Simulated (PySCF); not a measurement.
Gas-phase reaction: 3 SiHCl₃ + 2 c-Si₃H₆ = 6 SiH₂Cl + 3 SiHCl

Computed with PySCF and rigid-rotor harmonic-oscillator thermochemistry at 1 bar. † marks an energy on the PBE0/def2-TZVP geometry and frequencies; other levels use their own. CCSD(T) freezes the core. 6-31G* has spherical d functions here. Open shells (unrestricted): SiH₂Cl (multiplicity 2); the rest are closed-shell singlets. B3LYP is the form with VWN-RPA correlation. c-Si₃H₆, SiH₂Cl, SiHCl: computed as isolated molecules; such fragments, hydroxides, amides, oligomers or adducts are transient or little studied in the gas. CCSD(T) isn't extrapolated to the basis-set limit.

B3LYP/def2-TZVP† gives ΔH°(298 K) = 1144 kJ.

What do PBE0/def2-SVP†, B3LYP/6-31G*, CCSD(T)/def2-SVP† give?

PBE0/def2-SVP†: 1297 kJ; B3LYP/6-31G*: 1138 kJ; CCSD(T)/def2-SVP†: 1216 kJ. For scale, ΔH°(298 K) is 1144 kJ at this level, 1284 kJ at ωB97M-V/def2-TZVP†, and runs from 822 to 1462 kJ over the 20 levels computed.
